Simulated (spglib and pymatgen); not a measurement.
Simulated powder pattern, Cu Kα1, λ = 1.54056 Å (kinematic, ideal powder, no thermal factors, no anomalous dispersion; the 14 strongest lines at most, above 1 %, up to 2θ = 90°):

```csv
2θ (°),I/Imax (%)
20.86,15
22.69,19
24.15,47
26.12,21
26.78,100
27.84,24
28.31,14
28.80,24
30.07,31
31.47,25
35.31,19
36.45,27
37.41,18
41.86,40
```

Question: To which candidate does the pattern belong?
(A) SrTi4(PO4)6, R-3, hexagonal axes (No. 148), a = b = 8.4799 Å, c = 22.7759 Å, α = β = 90.00°, γ = 120.00°
(B) Ba2PIO4, P2₁/c (No. 14), a = 9.4857 Å, b = 9.3099 Å, c = 8.9212 Å, α = γ = 90.00°, β = 111.73°
(C) Sr2PIO4, P2₁/c (No. 14), a = 9.2250 Å, b = 9.0198 Å, c = 8.5409 Å, α = γ = 90.00°, β = 112.51°
(D) Sr2Fe(PO4)3, C2/c (No. 15), a = 11.2568 Å, b = 11.8051 Å, c = 9.0798 Å, α = γ = 90.00°, β = 125.91°

Answer: C, Sr2PIO4, P2₁/c (No. 14), a = 9.2250 Å, b = 9.0198 Å, c = 8.5409 Å, α = γ = 90.00°, β = 112.51°

Other candidates: SrTi4(PO4)6, DFT-relaxed, Materials Project mp-17298; Ba2PIO4, DFT-relaxed, Materials Project mp-1205080; Sr2Fe(PO4)3, DFT-relaxed, Materials Project mp-1203060.

Coordinates from mp-1202046 of the Materials Project (computed, not measured). By spglib and pymatgen, symprec 0.01 Å.
